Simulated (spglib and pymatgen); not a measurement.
Simulated powder pattern, Co Kα, λ = 1.79026 Å (kinematic, ideal powder, no thermal factors, no anomalous dispersion; the 14 strongest lines at most, above 1 %, up to 2θ = 90°):

```
2θ (°)  I/Imax (%)
------  ----------
21.91           16
27.02           21
31.30           26
35.05           62
38.53          100
41.81           18
44.68           24
47.69           17
47.73           15
58.19           16
62.95           21
76.22           15
76.32           15
78.21           14
```

Task: Pick the candidate that matches the pattern.
(A) YbMgAu, Pnma (No. 62), a = 7.2954 Å, b = 4.4311 Å, c = 8.7054 Å, α = β = γ = 90.00°
(B) YbAgSn, P-6m2 (No. 187), a = b = 4.8207 Å, c = 10.8890 Å, α = β = 90.00°, γ = 120.00°
(C) YbSnPd, P-62m (No. 189), a = b = 7.7917 Å, c = 3.7675 Å, α = β = 90.00°, γ = 120.00°
(D) YbMgSn, P-62m (No. 189), a = b = 7.6637 Å, c = 4.7101 Å, α = β = 90.00°, γ = 120.00°

Result: D, YbMgSn, P-62m (No. 189), a = b = 7.6637 Å, c = 4.7101 Å, α = β = 90.00°, γ = 120.00°

Other candidates: YbSnPd, DFT-relaxed, Materials Project mp-4106; YbAgSn, DFT-relaxed, Materials Project mp-11069; YbMgAu, DFT-relaxed, Materials Project mp-11080.

Structure: Materials Project mp-569745, relaxed with DFT. Analysis: spglib and pymatgen, 0.01 Å.
